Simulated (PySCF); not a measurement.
Gas-phase reaction: 4 vinylsilane → 2 SiH3 + 3 C2H2 (acetylene) + 2 CH3SiH3

Method: PySCF energies (xtb for GFN2) plus ideal-gas RRHO corrections (1 bar). † marks an energy on the PBE0/def2-TZVP geometry and frequencies; other levels use their own. MP2 freezes the core. 6-31G* has spherical d functions here. Open shells (unrestricted): SiH3 (multiplicity 2); the rest are closed-shell singlets. GFN2 has no spin-polarisation term. MP2 isn't extrapolated to the basis-set limit.

```
level            ΔH°(298 K), kJ
---------------  --------------
GFN2-xTB             (withheld)
HF/6-31G*            (withheld)
MP2/def2-SVP†               623
PBE/def2-SVP                693
PBE0/def2-QZVP†             677
```

Fill in the missing entries.


- GFN2-xTB, ΔH°(298 K), kJ: 605
- HF/6-31G*, ΔH°(298 K), kJ: 585
